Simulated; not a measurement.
Job for the program: R-CCSD(T)/aug-cc-pVDZ on C3H8 (SMILES CCC).

Input for the program:
```yaml
crystal:
  periodic: [false, false, false]
  atoms:
    - {symbol: C, position_ang: [0.65053845, -0.83346924, 4.66507300]}
    - {symbol: C, position_ang: [0.16119509, -0.27492483, 3.33162168]}
    - {symbol: C, position_ang: [-0.68387285, 0.98550589, 3.49171209]}
    - {symbol: H, position_ang: [1.25284760, -1.73332848, 4.52664170]}
    - {symbol: H, position_ang: [1.26291134, -0.10025286, 5.19591506]}
    - {symbol: H, position_ang: [-0.19025802, -1.09100939, 5.31394287]}
    - {symbol: H, position_ang: [-0.42209212, -1.03916940, 2.80939381]}
    - {symbol: H, position_ang: [1.02204711, -0.05789211, 2.69218774]}
    - {symbol: H, position_ang: [-1.03147225, 1.36087228, 2.52770365]}
    - {symbol: H, position_ang: [-1.56412424, 0.79017889, 4.10910101]}
    - {symbol: H, position_ang: [-0.11248399, 1.78179509, 3.97517166]}
basis:
  gaussian:
    orbitals: aug-cc-pVDZ
magnetization: {spin_polarized: false}
correlation: {method: ccsd_t, electrons: outside_noble_gas}
scf: {lower_state_search: off}
```

It printed:

```
Functional definition: HF
[...]
these checks for a lower state are left out or cut short: stability, starts, cluster_reference, orbital_swaps, neighbouring_geometries, increment
integrals: 0.36 GiB planned
1384 factors; integrals over basis functions are off by at most 7.1e-4 eV
mean field: 0.33 GiB planned
mean field evaluation 1: about -3214.9332 eV, gradient 3.6e1 eV
mean field evaluation 2: about -3214.9333 eV, gradient 3.6e1 eV
mean field evaluation 4: about -3218.4247 eV, gradient 3.0e0 eV
mean field evaluation 8: about -3218.4627 eV, gradient 2.5e-2 eV
mean field -3218.46273342 eV, -118.2763239007 hartree, gradient 3.2e-6 eV, S^2 0.000000; 0 other end points of the search recorded, 0 dependent functions left out
3 core orbitals not correlated
reference -3218.46273342 eV, -118.2763239007 hartree; 10, 10 occupied and 128, 128 virtual orbitals, 1384 factors
second order -12.56419038 eV of doubles, -0.00000000 eV of singles
coupled cluster: 1.01 GiB planned
cycle   1  -13.50250262 eV  change   -9.4e-1 eV  update   7.0e-2
cycle   2  -13.86410785 eV  change   -3.6e-1 eV  update   2.0e-2
cycle   3  -13.90304128 eV  change   -3.9e-2 eV  update   5.9e-3
cycle   4  -13.90381623 eV  change   -7.7e-4 eV  update   1.6e-3
cycle   5  -13.90402935 eV  change   -2.1e-4 eV  update   4.2e-4
cycle   6  -13.90410746 eV  change   -7.8e-5 eV  update   1.2e-4
cycle   7  -13.90412959 eV  change   -2.2e-5 eV  update   3.3e-5
cycle   8  -13.90414336 eV  change   -1.4e-5 eV  update   9.0e-6
perturbative correction -0.41604921 eV, -0.0152895263 hartree
Total energy: -3232.78292598 eV, -118.8025812708 hartree
Checks for a lower state left out: stability, starts, cluster_reference, orbital_swaps, neighbouring_geometries, increment
```

The calculation finished and met its thresholds.

Cost: very roughly 18 core-seconds.
